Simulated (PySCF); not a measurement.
Gas-phase reaction: 2 WO₂Cl₂ + 3 O₂ ⇌ W₂O₆ + 4 ClO

Computed with PySCF and rigid-rotor harmonic-oscillator thermochemistry at 1 bar. † marks an energy on the PBE0/def2-TZVP geometry and frequencies; other levels use their own. Open shells (unrestricted): O₂ (multiplicity 3), ClO (multiplicity 2, electronic degeneracy 4); the rest are closed-shell singlets. Spin-orbit splitting is ignored; it lowers the true energy and changes the entropy of ClO. B3LYP is the form with VWN-RPA correlation. W: scalar-relativistic def2 core potential, no spin-orbit coupling. W₂O₆: computed as isolated molecules; such fragments, hydroxides, amides, oligomers or adducts are transient or little studied in the gas. The harmonic model lacks anharmonicity and excited electronic states, which grow with temperature; levels with a mode under 35 cm⁻¹ are left out. Soft modes under 120 cm⁻¹ make the harmonic entropy rough for WO₂Cl₂, W₂O₆.

ΔH° and ΔS° at 298 K: B3LYP/def2-TZVP† 546 kJ, 1 J/K; BLYP/def2-TZVP† 517 kJ, 1 J/K; M06-2X/def2-TZVP† 571 kJ, 1 J/K; PBE/def2-SVP 704 kJ, 4 J/K.

With the heat capacities included, give log10 K (1 bar) at 600, 1000, 1600, 1800, 2500 K from B3LYP/def2-TZVP†, BLYP/def2-TZVP†, M06-2X/def2-TZVP†, PBE/def2-SVP.


| T (K) | B3LYP/def2-TZVP† | BLYP/def2-TZVP† | M06-2X/def2-TZVP† | PBE/def2-SVP |
|---|---|---|---|---|
| 600 | -47.4 | -45.0 | -49.7 | -61.1 |
| 1000 | -28.3 | -26.9 | -29.7 | -36.4 |
| 1600 | -17.5 | -16.6 | -18.4 | -22.5 |
| 1800 | -15.5 | -14.7 | -16.3 | -19.9 |
| 2500 | -11.0 | -10.4 | -11.5 | -14.1 |
